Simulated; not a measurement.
# Si in place of Ge at several sites of Ge(100) slab, H on the bottom face, dimerised (64 atoms), part 2 of 3

Aim: make Si in place of Ge at several sites of Ge(100) slab, H on the bottom face, dimerised (64 atoms), relax each, and compare their energies.

Kohn-Sham DFT, LDA, PAW (set soft_1), plane waves.

The cell: 48 Ge and 16 H. The main run has no spin polarisation. 24 of the 64 atoms are held fixed where they were built.

So far. Step 2 (Single point at the start): The r.m.s. force at the start is 0.47 eV/Å. Step 3 (Relaxation): The relaxation converged after 7 steps, 1.81 eV below its start, with a largest force component of 0.035 eV/Å on the free atoms.

### 5. Si on a site of Ge, site Ge24

The site has 3 bonded neighbours (Ge3) at 2.51 Å on average, by cutoffs that count no bonds between two metal atoms or like ions, in the slab. The change is made in the relaxed cell and the free atoms are relaxed again.

input.yaml reads:

```yaml
crystal:
  lattice:
    - [16.00324, 0.0, 0.0]
    - [0.0, 8.00162, 0.0]
    - [0.0, 0.0, 17.95585]
  atoms:
    [... atom lines 1 to 20 left out ...]
    - { symbol: Ge, position: [0.24867, 0.00624, 0.48415] }
    - { symbol: Ge, position: [0.38608, 0.49939, 0.55291] }
    - { symbol: Ge, position: [0.35543, 0.74436, 0.6399] }
    - { symbol: Si, position: [0.23644, 0.66763, 0.72383] }
    - { symbol: Ge, position: [0.62628, 0.24782, 0.32618] }
    - { symbol: Ge, position: [0.50164, 0.24007, 0.40254] }
    - { symbol: Ge, position: [0.51045, 0.4899, 0.47559] }
    [... atom lines 28 to 64 left out ...]
kpoints:
  mp_grid: { grid: [1, 2, 1] }
hamiltonian:
  xc: lda
  pseudopotentials: { kind: paw, paw: { folder: soft_1 }, xc_functional: pbe }
scf:
  occupations: { method: fermi_dirac, width: 0.025 }
output:
  forces: true
  eigenvalues: true
relax:
  f_tol: 0.05
  max_steps: 90
  constraints:
    - { sites: [0, 6, 12, 18, 24, 30, 36, 42, 48, 49, 50, 51, 52, 53, 54, 55, 56, 57, 58, 59, 60, 61, 62, 63], fix: xyz }
```

Launch:

```
dft run input.yaml --threads 16 --pin off --max-ram 31232MiB --backend cpu --events-out ev --progress --plain --runs-dir out
```

Numbers of over 12 decimals in the logs are rounded to 6 here.

Log:

```text
[...]
Crystal: 64 atoms, lattice volume = 2299.280 Å³
Basis set: ecut = 420 eV, 44931 PW (Γ)
Bands: 407, of which v1, the nominal top of the filled ones, is band 339 counted from 1 (338 counted from 0)
Symmetry: 1 space group operations
[...]
k-points: 2
[...]
SCF iter   1: F=—  HF=-198989.150273 eV  |F-HF|=—  |Δ(HF+E_count)|=         —  Δρ=3.19e-2  dr2=2.54e1  ethr=3.10e-3  ⟨swp⟩=6.0  Hψ=2988  notcnv=0  defer=31
[...]
SCF iter  10: F=-198981.136093 eV  HF=-198981.136097 eV  |F-HF|=3.67e-6  |Δ(HF+E_count)|=   7.67e-6  Δρ=2.22e-5  dr2=1.29e-5  ethr=9.22e-9  ⟨swp⟩=13.5  Hψ=4086  notcnv=0
SCF 1 converged in 10 iterations: F = -198981.136093 eV  dr2 = 1.29e-5
[...]
relax step   1: F+E_penalty+E_count = -198981.13609322 eV  Δ(F+E_penalty+E_count) = +0.000e0 eV  max|allowed force component| = 6.396e-1 eV/Å  Δτ_max = 0.0000 Å  (10 SCF iters, dr2 threshold 6.25e-5 eV, accepted)
[...]
relax step   2: F+E_penalty+E_count = -198981.18589148 eV  Δ(F+E_penalty+E_count) = -4.980e-2 eV  max|allowed force component| = 1.533e-1 eV/Å  Δτ_max = 0.0833 Å  (7 SCF iters, dr2 threshold 2.56e-5 eV, accepted)
[...]
relax step   3: F+E_penalty+E_count = -198981.19336051 eV  Δ(F+E_penalty+E_count) = -7.469e-3 eV  max|allowed force component| = 5.288e-2 eV/Å  Δτ_max = 0.0483 Å  (9 SCF iters, accepted)
[...]
relax step   4: F+E_penalty+E_count = -198981.19474551 eV  Δ(F+E_penalty+E_count) = -1.385e-3 eV  max|allowed force component| = 2.960e-2 eV/Å  Δτ_max = 0.0149 Å  (8 SCF iters, accepted)
SCF converged after 8 iterations
Free energy (F): -198981.194746 eV
[...]
Internal energy: -198981.194665 eV  (E = F + TS)
E sigma→0 (E₀):  -198981.194705 eV
Entropy (-TS):   -0.000081 eV (-0.001 meV/atom)
Fermi energy:    1.406813 eV
[...]
--- Forces (eV/Å), atoms counted from 1 ---
  atom   1  Ge     0.07784505    -0.62968888     0.57091374
  atom   2  Ge     0.00738680    -0.00166030    -0.00124212
  atom   3  Ge    -0.00023557     0.00815730    -0.00051671
  atom   4  Ge     0.00625106     0.00447714    -0.00475337
  atom   5  Ge     0.00218350     0.00559224    -0.01681098
  atom   6  Ge    -0.00571442     0.00417348     0.00651886
  atom   7  Ge    -0.04523419     0.30869557    -0.08687831
  atom   8  Ge     0.00474749     0.00054846    -0.00296113
  atom   9  Ge    -0.00582937     0.00227647     0.00238872
  atom  10  Ge    -0.01118952    -0.01246411    -0.00708696
  atom  11  Ge    -0.00743940     0.00132751    -0.00808823
  atom  12  Ge    -0.01082995     0.00274579     0.01096617
  atom  13  Ge    -0.16266569    -0.86732550     0.97951343
  atom  14  Ge     0.00372327    -0.00362204     0.00230163
[...]
atom  63  H      0.11845616     0.28140747    -0.41014906
  atom  64  H     -0.06339126    -0.82162068    -0.71792284
  max |Σ_I F_I| component: 7.42e-4 eV/Å
--- Band table (eV) ---
[...]
--- Relaxed structure (4 steps of the walk, 4 accepted, 0 SCFs on fresh bases) ---
  F+E_penalty+E_count = -198981.19474551 eV   max|allowed force component| = 2.960e-2 eV/Å
  atoms:
    - { symbol: Ge, position: [0.12606, 0.25051, 0.32667] }
    - { symbol: Ge, position: [0.000577916, 0.235239, 0.402062] }
    - { symbol: Ge, position: [0.010080, 0.486538, 0.473761] }
    - { symbol: Ge, position: [0.123046, 0.999919, 0.563973] }
[...]
- { symbol: H, position: [0.87623, 0.59492, 0.28067] }
```

Run time: 77 s. Hardware: 16 threads of Arm Neoverse V1, shared host; peak memory 7.9 GiB.

The relaxation converged after 4 steps, 0.0587 eV below its start, with a largest force component of 0.030 eV/Å on the free atoms.

The surroundings of the Si atom, after relaxation, nearest first, numbered as they follow in the input and with coordinates relative to it.

```
atom      x      y      z  distance (Å)  bonds     Fx     Fy  Fz (eV/Å)
Si24   0.00   0.00   0.00          0.00      3  -0.01   0.01       0.01
Ge18   0.02  -2.27  -0.80          2.41      3   0.01  -0.03       0.01
Ge23   1.89   0.66  -1.36          2.42      4   0.02   0.01      -0.01
Ge11  -1.83   0.58  -1.50          2.43      4  -0.01   0.00      -0.01
Ge10  -1.62  -1.33  -2.97          3.63      4  -0.01  -0.01      -0.01
Ge22   2.41  -1.30  -2.92          4.01      4   0.00   0.01      -0.01
Ge36   3.98  -0.31  -0.74          4.06      3   0.00   0.00      -0.01
Ge12  -4.00  -0.31  -0.78          4.08      3  -0.01   0.00       0.01
 Ge5  -2.09  -3.25  -1.36          4.10      4   0.00   0.01      -0.02
Ge17   2.18  -3.21  -1.44          4.14      4  -0.01   0.00       0.01
 Ge4  -1.82   2.71  -2.74          4.26      4   0.01   0.00       0.00
```

The column of bonds counts only the pairs Ge-Ge within 2.73 Å, Ge-H within 1.89 Å, Ge-Si within 2.83 Å; other neighbours, such as metal atoms beside each other in a compound, aren't counted, and periodic images can show an atom twice.

Atoms held fixed keep their forces.

The largest move is 0.14 Å, by Si24.

### 6. Si on a site of Ge, site Ge27

The site has 4 bonded neighbours (Ge4) at 2.43 Å on average, in the slab. 

Input and log are left out; they have the form of those shown for this kind of step.

Elapsed: 63 s, on 16 threads of Arm Neoverse V1, shared host; peak memory 7.9 GiB.

The relaxation converged after 3 steps, 0.0377 eV below its start, with a largest force component of 0.028 eV/Å on the free atoms.

A closer look about the Si atom, after relaxation: 10 atoms, nearest first, numbered in the order of the input, with positions taken from that point.

```
atom      x      y      z  distance (Å)  bonds     Fx     Fy  Fz (eV/Å)
Si27   0.00   0.00   0.00          0.00      4   0.00   0.01       0.00
Ge26  -0.13  -1.97  -1.28          2.36      4   0.00  -0.02      -0.02
Ge22  -1.95   0.07   1.37          2.38      4   0.01  -0.01       0.01
Ge32  -0.11   2.03  -1.26          2.39      4   0.00   0.02      -0.01
Ge34   1.98   0.05   1.37          2.41      4  -0.02  -0.01       0.00
Ge36  -0.38   1.06   3.56          3.73      3  -0.01   0.00      -0.01
Ge25   1.86  -1.94  -2.66          3.79      4   0.01   0.25       0.58
Ge29   1.51  -1.90   2.97          3.83      4   0.00   0.02      -0.03
Ge31   1.87   2.06  -2.65          3.85      4   0.01   0.48       0.56
Ge35   1.77   1.96   2.85          3.88      4   0.02  -0.01       0.00
```

The column of bonds counts only the pairs Ge-Ge within 2.73 Å, Ge-H within 1.89 Å, Ge-Si within 2.83 Å; other neighbours, such as metal atoms beside each other in a compound, aren't counted, and periodic images can show an atom twice.

Atoms held fixed keep their forces.

The largest move is 0.07 Å, by Ge34.

### 7. Si on a site of Ge, site Ge14

The site has 4 bonded neighbours (Ge4) at 2.44 Å on average, in the slab. 

input.yaml, the sections that differ from step 5:

```yaml
crystal:
  lattice:
    - [16.00324, 0.0, 0.0]
    - [0.0, 8.00162, 0.0]
    - [0.0, 0.0, 17.95585]
  atoms:
    [... atom lines 1 to 10 left out ...]
    - { symbol: Ge, position: [0.1211, 0.73572, 0.63375] }
    - { symbol: Ge, position: [0.98656, 0.62189, 0.67325] }
    - { symbol: Ge, position: [0.37787, 0.25327, 0.3258] }
    - { symbol: Si, position: [0.25271, 0.25118, 0.4021] }
    - { symbol: Ge, position: [0.26038, 0.50675, 0.47458] }
    - { symbol: Ge, position: [0.37221, 0.99915, 0.56336] }
    - { symbol: Ge, position: [0.37138, 0.26065, 0.63471] }
    [... atom lines 18 to 64 left out ...]
# kpoints, hamiltonian, scf, output, relax: as in step 5
```

Log:

```text
[...]
Crystal: 64 atoms, lattice volume = 2299.280 Å³
Basis set: ecut = 420 eV, 44931 PW (Γ)
Bands: 407, of which v1, the nominal top of the filled ones, is band 339 counted from 1 (338 counted from 0)
Symmetry: 1 space group operations
[...]
k-points: 2
[...]
SCF iter   1: F=—  HF=-198989.566827 eV  |F-HF|=—  |Δ(HF+E_count)|=         —  Δρ=3.19e-2  dr2=2.54e1  ethr=3.10e-3  ⟨swp⟩=6.0  Hψ=2990  notcnv=0  defer=33
[...]
SCF iter   9: F=—  HF=-198981.523621 eV  |F-HF|=—  |Δ(HF+E_count)|=   6.05e-5  Δρ=4.39e-5  dr2=1.29e-4  ethr=1.17e-7  ⟨swp⟩=2.0  Hψ=813  notcnv=0  defer=123
SCF iter  10: F=-198981.523612 eV  HF=-198981.523614 eV  |F-HF|=1.79e-6  |Δ(HF+E_count)|=   6.77e-6  Δρ=2.22e-5  dr2=1.12e-5  ethr=9.22e-9  ⟨swp⟩=12.5  Hψ=4136  notcnv=0
SCF 1 converged in 10 iterations: F = -198981.523612 eV  dr2 = 1.12e-5
[...]
relax step   1: F+E_penalty+E_count = -198981.52361198 eV  Δ(F+E_penalty+E_count) = +0.000e0 eV  max|allowed force component| = 2.989e-1 eV/Å  Δτ_max = 0.0000 Å  (10 SCF iters, dr2 threshold 6.25e-5 eV, accepted)
[...]
relax step   2: F+E_penalty+E_count = -198981.54321222 eV  Δ(F+E_penalty+E_count) = -1.960e-2 eV  max|allowed force component| = 2.972e-2 eV/Å  Δτ_max = 0.0583 Å  (7 SCF iters, dr2 threshold 5.59e-6 eV, accepted)
[...]
relax step   3: F+E_penalty+E_count = -198981.54321529 eV  Δ(F+E_penalty+E_count) = -3.077e-6 eV  max|allowed force component| = 2.975e-2 eV/Å  Δτ_max = 0.0000 Å  (5 SCF iters, accepted)
SCF converged after 5 iterations
Free energy (F): -198981.543215 eV
[...]
Internal energy: -198981.543151 eV  (E = F + TS)
E sigma→0 (E₀):  -198981.543183 eV
Entropy (-TS):   -0.000064 eV (-0.001 meV/atom)
Fermi energy:    1.406902 eV
[...]
Σ components = -198981.543215   (vs F -198981.543215, Δ=0.00e0)
--- Forces (eV/Å), atoms counted from 1 ---
  atom   1  Ge     0.29032361    -0.62642512     0.62954877
  atom   2  Ge    -0.00700413    -0.00388797     0.01377250
  atom   3  Ge    -0.00131425    -0.00342077     0.01117681
  atom   4  Ge    -0.01209027     0.01669317    -0.00419804
[...]
atom  64  H     -0.06811917    -0.82033756    -0.72460278
  max |Σ_I F_I| component: 9.68e-4 eV/Å
--- Band table (eV) ---
[...]
--- Relaxed structure (3 steps of the walk, 3 accepted, 0 SCFs on fresh bases) ---
  F+E_penalty+E_count = -198981.54321529 eV   max|allowed force component| = 2.975e-2 eV/Å
  atoms:
    - { symbol: Ge, position: [0.12606, 0.25051, 0.32667] }
    - { symbol: Ge, position: [0.000709001, 0.236103, 0.402135] }
    - { symbol: Ge, position: [0.010227, 0.486559, 0.474852] }
    - { symbol: Ge, position: [0.123125, 0.999036, 0.562102] }
[...]
- { symbol: H, position: [0.87623, 0.59492, 0.28067] }
```

Elapsed: 55 s, on 16 threads; peak memory 7.9 GiB.

The relaxation converged after 3 steps, 0.0196 eV below its start, with a largest force component of 0.030 eV/Å on the free atoms.

### 8. Si on a site of Ge, site Ge23

The site has 4 bonded neighbours (Ge4) at 2.48 Å on average, in the slab. 

input.yaml, the sections that differ from step 7:

```yaml
crystal:
  lattice:
    - [16.00324, 0.0, 0.0]
    - [0.0, 8.00162, 0.0]
    - [0.0, 0.0, 17.95585]
  atoms:
    [... atom lines 1 to 19 left out ...]
    - { symbol: Ge, position: [0.2526, 0.75958, 0.40342] }
    - { symbol: Ge, position: [0.24867, 0.00624, 0.48415] }
    - { symbol: Ge, position: [0.38608, 0.49939, 0.55291] }
    - { symbol: Si, position: [0.35543, 0.74436, 0.6399] }
    - { symbol: Ge, position: [0.23644, 0.66763, 0.72383] }
    - { symbol: Ge, position: [0.62628, 0.24782, 0.32618] }
    - { symbol: Ge, position: [0.50164, 0.24007, 0.40254] }
    [... atom lines 27 to 64 left out ...]
# kpoints, hamiltonian, scf, output, relax: as in step 7
```

Log:

```text
[...]
Crystal: 64 atoms, lattice volume = 2299.280 Å³
Basis set: ecut = 420 eV, 44931 PW (Γ)
Bands: 407, of which v1, the nominal top of the filled ones, is band 339 counted from 1 (338 counted from 0)
Symmetry: 1 space group operations
[...]
k-points: 2
[...]
SCF iter   1: F=—  HF=-198989.484547 eV  |F-HF|=—  |Δ(HF+E_count)|=         —  Δρ=3.20e-2  dr2=2.54e1  ethr=3.10e-3  ⟨swp⟩=6.0  Hψ=2995  notcnv=0  defer=35
[...]
SCF iter   9: F=—  HF=-198981.441666 eV  |F-HF|=—  |Δ(HF+E_count)|=   1.24e-4  Δρ=4.69e-5  dr2=5.07e-5  ethr=1.90e-7  ⟨swp⟩=2.0  Hψ=811  notcnv=0  defer=122
SCF iter  10: F=-198981.441671 eV  HF=-198981.441670 eV  |F-HF|=1.30e-6  |Δ(HF+E_count)|=   3.86e-6  Δρ=2.16e-5  dr2=7.73e-6  ethr=7.48e-9  ⟨swp⟩=12.5  Hψ=3575  notcnv=0
SCF 1 converged in 10 iterations: F = -198981.441671 eV  dr2 = 7.73e-6
[...]
relax step   1: F+E_penalty+E_count = -198981.44167098 eV  Δ(F+E_penalty+E_count) = +0.000e0 eV  max|allowed force component| = 3.970e-1 eV/Å  Δτ_max = 0.0000 Å  (10 SCF iters, dr2 threshold 6.25e-5 eV, accepted)
[...]
relax step   2: F+E_penalty+E_count = -198981.48261812 eV  Δ(F+E_penalty+E_count) = -4.095e-2 eV  max|allowed force component| = 5.982e-2 eV/Å  Δτ_max = 0.0643 Å  (7 SCF iters, dr2 threshold 9.85e-6 eV, accepted)
[...]
relax step   3: F+E_penalty+E_count = -198981.48646118 eV  Δ(F+E_penalty+E_count) = -3.843e-3 eV  max|allowed force component| = 2.454e-2 eV/Å  Δτ_max = 0.0291 Å  (9 SCF iters, accepted)
SCF converged after 9 iterations
Free energy (F): -198981.486461 eV
[...]
Internal energy: -198981.486401 eV  (E = F + TS)
E sigma→0 (E₀):  -198981.486431 eV
Entropy (-TS):   -0.000060 eV (-0.001 meV/atom)
Fermi energy:    1.392450 eV
[...]
Σ components = -198981.486461   (vs F -198981.486461, Δ=0.00e0)
--- Forces (eV/Å), atoms counted from 1 ---
  atom   1  Ge     0.07993404    -0.64928652     0.57574600
  atom   2  Ge    -0.00381395     0.00199953     0.00019286
  atom   3  Ge     0.00336840    -0.00055394     0.00329575
  atom   4  Ge    -0.00609224    -0.00477609     0.00021208
[...]
atom  64  H     -0.06811912    -0.82208837    -0.72018602
  max |Σ_I F_I| component: 1.19e-3 eV/Å
--- Band table (eV) ---
[...]
--- Relaxed structure (3 steps of the walk, 3 accepted, 0 SCFs on fresh bases) ---
  F+E_penalty+E_count = -198981.48646118 eV   max|allowed force component| = 2.454e-2 eV/Å
  atoms:
    - { symbol: Ge, position: [0.12606, 0.25051, 0.32667] }
    - { symbol: Ge, position: [0.000685776, 0.236334, 0.402270] }
    - { symbol: Ge, position: [0.010313, 0.486868, 0.475022] }
    - { symbol: Ge, position: [0.122550, 0.999807, 0.563250] }
[...]
- { symbol: H, position: [0.87623, 0.59492, 0.28067] }
```

Run time: 59 s. Hardware: 16 threads; peak memory 7.9 GiB; 15 min of CPU time.

The relaxation converged after 3 steps, 0.0448 eV below its start, with a largest force component of 0.025 eV/Å on the free atoms.

### 9. Si on a site of Ge, site Ge26

The site has 4 bonded neighbours (Ge4) at 2.42 Å on average, in the slab. 

input.yaml, the sections that differ from step 8:

```yaml
crystal:
  lattice:
    - [16.00324, 0.0, 0.0]
    - [0.0, 8.00162, 0.0]
    - [0.0, 0.0, 17.95585]
  atoms:
    [... atom lines 1 to 22 left out ...]
    - { symbol: Ge, position: [0.35543, 0.74436, 0.6399] }
    - { symbol: Ge, position: [0.23644, 0.66763, 0.72383] }
    - { symbol: Ge, position: [0.62628, 0.24782, 0.32618] }
    - { symbol: Si, position: [0.50164, 0.24007, 0.40254] }
    - { symbol: Ge, position: [0.51045, 0.4899, 0.47559] }
    - { symbol: Ge, position: [0.62215, 0.99853, 0.56392] }
    - { symbol: Ge, position: [0.60508, 0.25167, 0.64147] }
    [... atom lines 30 to 64 left out ...]
# kpoints, hamiltonian, scf, output, relax: as in step 8
```

Log:

```text
[...]
Crystal: 64 atoms, lattice volume = 2299.280 Å³
Basis set: ecut = 420 eV, 44931 PW (Γ)
Bands: 407, of which v1, the nominal top of the filled ones, is band 339 counted from 1 (338 counted from 0)
Symmetry: 1 space group operations
[...]
k-points: 2
[...]
SCF iter   1: F=—  HF=-198989.587316 eV  |F-HF|=—  |Δ(HF+E_count)|=         —  Δρ=3.20e-2  dr2=2.54e1  ethr=3.10e-3  ⟨swp⟩=6.0  Hψ=2994  notcnv=0  defer=33
[...]
SCF iter   9: F=—  HF=-198981.541382 eV  |F-HF|=—  |Δ(HF+E_count)|=   1.37e-4  Δρ=4.72e-5  dr2=4.45e-5  ethr=2.06e-7  ⟨swp⟩=2.0  Hψ=813  notcnv=0  defer=120
SCF iter  10: F=-198981.541388 eV  HF=-198981.541386 eV  |F-HF|=1.29e-6  |Δ(HF+E_count)|=   4.81e-6  Δρ=2.14e-5  dr2=7.57e-6  ethr=6.56e-9  ⟨swp⟩=13.5  Hψ=3479  notcnv=0
SCF 1 converged in 10 iterations: F = -198981.541388 eV  dr2 = 7.57e-6
[...]
relax step   1: F+E_penalty+E_count = -198981.54138779 eV  Δ(F+E_penalty+E_count) = +0.000e0 eV  max|allowed force component| = 3.502e-1 eV/Å  Δτ_max = 0.0000 Å  (10 SCF iters, dr2 threshold 6.25e-5 eV, accepted)
[...]
relax step   2: F+E_penalty+E_count = -198981.56296343 eV  Δ(F+E_penalty+E_count) = -2.158e-2 eV  max|allowed force component| = 3.197e-2 eV/Å  Δτ_max = 0.0590 Å  (8 SCF iters, dr2 threshold 7.66e-6 eV, accepted)
[...]
relax step   3: F+E_penalty+E_count = -198981.56296354 eV  Δ(F+E_penalty+E_count) = -1.088e-7 eV  max|allowed force component| = 3.198e-2 eV/Å  Δτ_max = 0.0000 Å  (4 SCF iters, accepted)
SCF converged after 4 iterations
Free energy (F): -198981.562964 eV
[...]
Internal energy: -198981.562911 eV  (E = F + TS)
E sigma→0 (E₀):  -198981.562937 eV
Entropy (-TS):   -0.000052 eV (-0.001 meV/atom)
Fermi energy:    1.411581 eV
[...]
Σ components = -198981.562964   (vs F -198981.562964, Δ=0.00e0)
--- Forces (eV/Å), atoms counted from 1 ---
  atom   1  Ge     0.07372774    -0.63250998     0.53744468
  atom   2  Ge     0.00180425    -0.00370000     0.00544373
  atom   3  Ge     0.00462843     0.00124609     0.00329760
  atom   4  Ge     0.00646312     0.00409798    -0.00002888
[...]
atom  64  H     -0.06396600    -0.82019981    -0.72394067
  max |Σ_I F_I| component: 1.39e-3 eV/Å
--- Band table (eV) ---
[...]
--- Relaxed structure (3 steps of the walk, 3 accepted, 0 SCFs on fresh bases) ---
  F+E_penalty+E_count = -198981.56296354 eV   max|allowed force component| = 3.198e-2 eV/Å
  atoms:
    - { symbol: Ge, position: [0.12606, 0.25051, 0.32667] }
    - { symbol: Ge, position: [0.000704047, 0.236222, 0.402217] }
    - { symbol: Ge, position: [0.010192, 0.486674, 0.475058] }
    - { symbol: Ge, position: [0.122463, 0.998646, 0.563127] }
[...]
- { symbol: H, position: [0.87623, 0.59492, 0.28067] }
```

Wall time 53 s (16 threads); peak memory 7.9 GiB.

The relaxation converged after 3 steps, 0.0216 eV below its start, with a largest force component of 0.032 eV/Å on the free atoms.

(Part 2 of 3 ends here.)

[Logs are printed without paths, hosts, clocks, repeated set-up lines and the standing remarks that a program may print on its own settings, such as how far it seeks lower states.]

[Hosts, paths, dates, database ids (printed as entryN), source tags and the programs' standing remarks are cut or masked in the printed files.]
